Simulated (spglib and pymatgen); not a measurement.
# Sm2Fe3Si5: one structure

Space group P4/mnc (No. 128); a = b = 10.454 Å, c = 5.586 Å, α = β = γ = 90.00°

```csv
atom,site,symmetry,x,y,z
Sm,8h,m..,0.2357,0.0690,0.0000
Fe,8h,m..,0.3536,0.3765,0.0000
Fe,4d,2.22,0.0000,0.5000,0.2500
Si,8g,..2,0.1776,0.3224,0.2500
Si,4e,4..,0.0000,0.0000,0.2790
Si,8h,m..,0.4809,0.1790,0.0000
```

Primitive lattice vectors (Å):
```
10.4540   0.0000   0.0000
 0.0000  10.4540   0.0000
 0.0000   0.0000   5.5859
```

**Question.** Compute the reciprocal basis b1, b2, b3 (a_i·b_j = 2π δ_ij).

**Answer.** rows in 1/Å:
```
0.6010  0.0000  0.0000
0.0000  0.6010  0.0000
0.0000  0.0000  1.1248
```

Zone volume 0.4063 Å⁻³.

**Question.** How many irreducible k-points remain of a Γ-centred 3×3×4 mesh, with time reversal?

**Answer.** 9 of 36.

The structure is the DFT-relaxed one (GGA, GGA+U or r2SCAN) of Materials Project entry mp-1200246. (spglib and pymatgen; tolerance 0.01 Å.)
